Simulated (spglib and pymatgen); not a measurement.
Space group P-1 (No. 2); a = 5.7252 Å, b = 7.1818 Å, c = 8.6805 Å, α = 108.62°, β = 104.61°, γ = 95.70°

| atom | site | symmetry | x | y | z |
|---|---|---|---|---|---|
| Sr | 2i | 1 | 0.1947 | 0.5822 | 0.3895 |
| Sr | 2i | 1 | 0.3317 | 0.1333 | 0.1211 |
| Sr | 2i | 1 | 0.3390 | 0.3285 | 0.7928 |
| Fe | 2i | 1 | 0.0903 | 0.6729 | 0.0239 |
| Fe | 2i | 1 | 0.3102 | 0.0404 | 0.4266 |
| Fe | 2i | 1 | 0.9047 | 0.1184 | 0.2955 |
| N | 2i | 1 | 0.0681 | 0.8840 | 0.2196 |
| N | 2i | 1 | 0.2042 | 0.2856 | 0.4788 |
| N | 2i | 1 | 0.2424 | 0.4665 | 0.0887 |
| N | 2i | 1 | 0.6243 | 0.0481 | 0.3829 |
| N | 2i | 1 | 0.8077 | 0.2311 | 0.1301 |

Problem. Which lines does a powder of this crystal give with Cu Kα1 radiation (λ = 1.54056 Å)?

Solution. Simulated powder pattern, Cu Kα1, λ = 1.54056 Å (kinematic, ideal powder, no thermal factors, no anomalous dispersion; the 30 strongest lines at most, above 1 %, up to 2θ = 90°):

```csv
2θ (°),I/Imax (%),hkl
23.03,10,(110)
24.97,17,(0 -2 1)
28.92,11,(1 -2 1)
29.81,56,(1 -1 2)
31.92,71,(1 2 -2)
32.68,87,(021)
32.95,18,(200)
33.05,29,(2 -1 0)
33.22,100,(-1 0 3)
33.25,47,(-2 1 1)
35.20,12,(0 -2 3)
35.98,11,(2 1 -2)
38.11,32,(210)
39.00,7.6,(112)
39.55,21,(1 -3 1)
39.58,23,(1 -1 3)
41.83,24,(1 -3 2)
44.13,7.9,(211)
44.29,7.2,(1 2 -4)
49.63,12,(113)
50.06,13,(-2 3 1)
53.20,9.4,(3 1 -3)+(-2 1 4)
55.09,6.9,(0 -1 5)
55.31,9.0,(-2 3 2)
58.07,13,(2 2 -5)
58.58,8.9,(0 -3 5)
59.49,16,(-1 2 4)
60.29,9.7,(3 -2 2)
61.45,11,(-3 1 4)
69.75,12,(-2 0 6)
```

The structure is the DFT-relaxed one (GGA, GGA+U or r2SCAN) of Materials Project entry mp-1246649. Analysis: spglib and pymatgen, 0.01 Å.
